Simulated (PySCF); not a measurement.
Gas-phase reaction: SiHCl + H2 → SiH3Cl

Method: PySCF energies (xtb for GFN2) plus ideal-gas RRHO corrections (1 bar). † marks an energy on the PBE0/def2-TZVP geometry and frequencies; other levels use their own. All species are closed-shell singlets. SiHCl: computed as isolated molecules; such fragments, hydroxides, amides, oligomers or adducts are transient or little studied in the gas.

HF/def2-TZVP† gives ΔH°(298 K) = -213 kJ.

**Question.** What do ωB97X-V/def2-TZVP†, GFN2-xTB, PBE0/def2-TZVP give?

**Answer.** ωB97X-V/def2-TZVP†: -213 kJ; GFN2-xTB: -241 kJ; PBE0/def2-TZVP: -206 kJ. For scale, ΔH°(298 K) is -213 kJ at this level, -193 kJ at ωB97M-V/def2-TZVP†, and runs from -241 to -169 kJ over the 20 levels computed.
